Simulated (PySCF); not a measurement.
Gas-phase reaction: CrO3 + 2 F2 → CrO2F2 + F2O

Method: PySCF energies plus ideal-gas RRHO corrections (1 bar). † marks an energy on the PBE0/def2-TZVP geometry and frequencies; other levels use their own. CCSD(T) freezes the core. All species are closed-shell singlets. CCSD(T) isn't extrapolated to the basis-set limit. Strong static correlation: CrO3. Warning, large T1 diagnostic: CrO2F2, CrO3 (CCSD(T)/def2-SVP†, CCSD(T)/def2-TZVPP†).

CCSD(T)/def2-TZVPP† gives ΔH°(298 K) = -516 kJ.

**Question.** What do ωB97M-V/def2-TZVP†, CCSD(T)/def2-SVP†, PBE0/def2-TZVP give?

**Answer.** ωB97M-V/def2-TZVP†: -547 kJ; CCSD(T)/def2-SVP†: -481 kJ; PBE0/def2-TZVP: -550 kJ. For scale, ΔH°(298 K) is -516 kJ at this level, -547 kJ at ωB97M-V/def2-TZVP†, and runs from -694 to -481 kJ over the 20 levels computed.
